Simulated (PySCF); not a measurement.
Gas-phase reaction: GeHCl + Ge3H8 + 3 HCl → 4 GeH3Cl

Energies from PySCF, thermal terms from the rigid-rotor harmonic-oscillator model, ideal gas at 1 bar. † marks an energy on the PBE0/def2-TZVP geometry and frequencies; other levels use their own. MP2 and CCSD(T) freeze the core. 6-31G* has spherical d functions here. All species are closed-shell singlets. B3LYP is the form with VWN-RPA correlation. Ge: all electrons, no relativistic terms. GeHCl: computed as isolated molecules; such fragments, hydroxides, amides, oligomers or adducts are transient or little studied in the gas. MP2 isn't extrapolated to the basis-set limit; its ΔH°(298 K) is -266.3 kJ in def2-SVP and -264.4 kJ in def2-TZVPP. CCSD(T) isn't extrapolated to the basis-set limit. The harmonic model lacks anharmonicity and excited electronic states, which grow with temperature; levels with a mode under 35 cm⁻¹ are left out. Internal rotation in Ge3H8 is treated as a harmonic vibration of one conformer, which makes the entropy rough.

ΔH° and ΔS° at 298 K: B3LYP/6-31G* -252 kJ, -157 J/K; CCSD(T)/def2-SVP† -243 kJ, -156 J/K; MP2/def2-SVP† -266 kJ, -156 J/K; PBE0/def2-QZVP† -241 kJ, -156 J/K.

Problem. With the heat capacities included, give log10 K (1 bar) at 500, 600, 1200, 1400, 1600 K from B3LYP/6-31G*, CCSD(T)/def2-SVP†, MP2/def2-SVP†, PBE0/def2-QZVP†.

Solution. 
```csv
T (K),B3LYP/6-31G*,CCSD(T)/def2-SVP†,MP2/def2-SVP†,PBE0/def2-QZVP†
500,17.9,17.1,19.5,16.9
600,13.5,12.8,14.8,12.6
1200,2.2,1.9,2.9,1.7
1400,0.6,0.3,1.2,0.2
1600,-0.6,-0.9,-0.1,-0.9
```
